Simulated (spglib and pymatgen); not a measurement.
# Ga$_{2}$Sn$_{2}$S$_{5}$: a form to analyse

Space group Pna2₁ (No. 33); a = 12.5670 Å, b = 6.3247 Å, c = 10.9633 Å, α = β = γ = 90.00°

| atom | site | symmetry | x | y | z |
|---|---|---|---|---|---|
| Ga | 4a | 1 | 0.2320 | 0.3564 | 0.6151 |
| Ga | 4a | 1 | 0.3187 | 0.3497 | 0.2814 |
| Sn | 4a | 1 | 0.0401 | 0.9523 | 0.4826 |
| Sn | 4a | 1 | 0.0197 | 0.5520 | 0.2552 |
| S | 4a | 1 | 0.1717 | 0.0229 | 0.9659 |
| S | 4a | 1 | 0.2721 | 0.0084 | 0.3016 |
| S | 4a | 1 | 0.0614 | 0.3558 | 0.5383 |
| S | 4a | 1 | 0.4937 | 0.3576 | 0.2211 |
| S | 4a | 1 | 0.2125 | 0.5128 | 0.1393 |

### Question
List the spots of the zero-order Laue zone for the beam along [101].

### Answer
one of each Friedel pair, out to 0.48 1/Å (kinematic intensities, thin crystal, no double diffraction; above 0.5 % of the strongest):

```csv
hkl,g (1/Å),d (Å),I (%)
1 1 -1,0.199,5.022,1.5
1 -1 -1,0.199,5.022,1.5
2 0 -2,0.242,4.131,4.6
2 1 -2,0.289,3.458,9.8
2 -1 -2,0.289,3.458,9.8
020,0.316,3.162,100
1 2 -1,0.339,2.953,47
1 -2 -1,0.339,2.953,47
3 1 -3,0.396,2.525,18
3 -1 -3,0.396,2.525,18
2 2 -2,0.398,2.511,0.7
2 -2 -2,0.398,2.511,0.7
3 2 -3,0.482,2.077,3.2
3 -2 -3,0.482,2.077,3.2
4 0 -4,0.484,2.065,5.6
```

Coordinates from mp-14280 of the Materials Project (computed, not measured). Worked out with spglib and pymatgen to 0.01 Å.
